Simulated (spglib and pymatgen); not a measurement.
An unreduced description of a crystal follows.

```cif
data_Ga6MnTb2
_chemical_formula_sum 'Ga6 Mn1 Tb2'
_space_group_name_H-M_alt 'P 1'
_space_group_IT_number 1
_cell_length_a 10.67764
_cell_length_b 10.67764
_cell_length_c 6.16474
_cell_angle_alpha 125.264
_cell_angle_beta 30.000
_cell_angle_gamma 146.443
loop_
_space_group_symop_operation_xyz
  'x, y, z'
loop_
_atom_site_label
_atom_site_type_symbol
_atom_site_fract_x
_atom_site_fract_y
_atom_site_fract_z
_atom_site_occupancy
Ga1 Ga 0.86599 0.53825 0.16153 1
Ga2 Ga 0.29999 0.53825 0.29353 1
Ga3 Ga 0.29999 0.97225 0.72753 1
Ga4 Ga 0.86599 0.53825 0.72753 1
Ga5 Ga 0.73399 0.97225 0.29353 1
Ga6 Ga 0.73399 0.97225 0.85953 1
Mn1 Mn 0.29999 0.25525 0.01053 1
Tb1 Tb 0.29999 0.50525 0.76053 1
Tb2 Tb 0.29999 0.00525 0.26053 1
```

Task: What is the symmetry of this crystal? Give space group, standard cell and sites.

Result: Cubic, point group m-3m, Pearson symbol cF36; the primitive cell holds 9 atoms. Sites, in one of the equivalent choices of origin:

Space group Fm-3m (No. 225); a = b = c = 8.7183 Å, α = β = γ = 90.00°

```json
[
 {"atom": "Tb", "site": "8c", "symmetry": "-43m", "x": "0.2500", "y": "0.2500", "z": "0.2500"},
 {"atom": "Mn", "site": "4b", "symmetry": "m-3m", "x": "0.5000", "y": "0.5000", "z": "0.5000"},
 {"atom": "Ga", "site": "24e", "symmetry": "4m.m", "x": "0.0000", "y": "0.0000", "z": "0.2170"}
]
```

The structure is the DFT-relaxed one (GGA, GGA+U or r2SCAN) of Materials Project entry mp-1087513. Worked out with spglib and pymatgen to 0.01 Å.
